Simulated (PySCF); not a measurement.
Gas-phase reaction: GeH2 + 6 OH ⇌ Ge(OH)4 + 2 H2O

Computed with PySCF (xtb for GFN2) and rigid-rotor harmonic-oscillator thermochemistry at 1 bar. † marks an energy on the PBE0/def2-TZVP geometry and frequencies; other levels use their own. MP2 and CCSD(T) freeze the core. 6-31G* has spherical d functions here. Open shells (unrestricted): OH (multiplicity 2, electronic degeneracy 4); the rest are closed-shell singlets. GFN2 has no spin-polarisation term. Spin-orbit splitting is ignored; it lowers the true energy and changes the entropy of OH. Ge: all electrons, no relativistic terms. GeH2, Ge(OH)4: computed as isolated molecules; such fragments, hydroxides, amides, oligomers or adducts are transient or little studied in the gas. MP2 isn't extrapolated to the basis-set limit; its ΔH°(298 K) is -1986.9 kJ in def2-SVP and -2109.8 kJ in def2-TZVPP. CCSD(T) isn't extrapolated to the basis-set limit; its ΔH°(298 K) is -1819.0 kJ in def2-SVP and -1930.6 kJ in def2-TZVPP. The harmonic model lacks anharmonicity and excited electronic states, which grow with temperature; levels with a mode under 35 cm⁻¹ are left out. Internal rotation in Ge(OH)4 is treated as a harmonic vibration of one conformer, which makes the entropy rough.

```json
[
 {"level": "BLYP/def2-TZVP†", "ΔE electronic, kJ": "-1915", "ΔH°(298 K), kJ": "-1838", "ΔS°(298 K), J/K": "-595", "ΔG°(1400 K), kJ": "-1008"},
 {"level": "CCSD(T)/def2-SVP†", "ΔE electronic, kJ": "-1896", "ΔH°(298 K), kJ": "-1819", "ΔS°(298 K), J/K": "-595", "ΔG°(1400 K), kJ": "-988"},
 {"level": "GFN2-xTB", "ΔE electronic, kJ": "-2578", "ΔH°(298 K), kJ": "-2509", "ΔS°(298 K), J/K": "-586", "ΔG°(1400 K), kJ": "-1695"},
 {"level": "HF/6-31G*", "ΔE electronic, kJ": "-1268", "ΔH°(298 K), kJ": "-1186", "ΔS°(298 K), J/K": "-601", "ΔG°(1400 K), kJ": "-343"},
 {"level": "HF/def2-TZVP†", "ΔE electronic, kJ": "-1374", "ΔH°(298 K), kJ": "-1297", "ΔS°(298 K), J/K": "-595", "ΔG°(1400 K), kJ": "-466"},
 {"level": "M06-2X/def2-TZVP†", "ΔE electronic, kJ": "-2084", "ΔH°(298 K), kJ": "-2007", "ΔS°(298 K), J/K": "-595", "ΔG°(1400 K), kJ": "-1177"},
 {"level": "MP2/def2-SVP†", "ΔE electronic, kJ": "-2064", "ΔH°(298 K), kJ": "-1987", "ΔS°(298 K), J/K": "-595", "ΔG°(1400 K), kJ": "-1156"},
 {"level": "PBE0/def2-QZVP†", "ΔE electronic, kJ": "-1975", "ΔH°(298 K), kJ": "-1899", "ΔS°(298 K), J/K": "-595", "ΔG°(1400 K), kJ": "-1068"},
 {"level": "r2SCAN/def2-TZVP†", "ΔE electronic, kJ": "-1976", "ΔH°(298 K), kJ": "-1900", "ΔS°(298 K), J/K": "-595", "ΔG°(1400 K), kJ": "-1069"},
 {"level": "LDA/def2-TZVP†", "ΔE electronic, kJ": "-2417", "ΔH°(298 K), kJ": "-2340", "ΔS°(298 K), J/K": "-595", "ΔG°(1400 K), kJ": "-1510"},
 {"level": "ωB97X-V/def2-TZVP†", "ΔE electronic, kJ": "-2001", "ΔH°(298 K), kJ": "-1924", "ΔS°(298 K), J/K": "-595", "ΔG°(1400 K), kJ": "-1094"}
]
```
ΔH° is lowest at GFN2-xTB and highest at HF/6-31G*. No reference value is set beside these.
